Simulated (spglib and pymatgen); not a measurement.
## SrTl in Pm-3m

Space group Pm-3m (No. 221); a = b = c = 4.0629 Å, α = β = γ = 90.00°

| atom | site | symmetry | x | y | z |
|---|---|---|---|---|---|
| Sr | 1a | m-3m | 0.0000 | 0.0000 | 0.0000 |
| Tl | 1b | m-3m | 0.5000 | 0.5000 | 0.5000 |

All Sr atoms are moved by 0.15 Å along [100], the rest is kept.

Q: What space group results, and how do the sites split?

A: Tetragonal, point group 4mm (order 8, from 48), Pearson symbol tP2. Sites in one of the equivalent settings:

Space group P4mm (No. 99); a = b = c = 4.0629 Å, α = β = γ = 90.00°

| atom | site | symmetry | x | y | z |
|---|---|---|---|---|---|
| Sr | 1a | 4mm | 0.0000 | 0.0000 | 0.0369 |
| Tl | 1b | 4mm | 0.5000 | 0.5000 | 0.5000 |

Coordinates from mp-2434 of the Materials Project (computed, not measured). (spglib and pymatgen; tolerance 0.01 Å.)
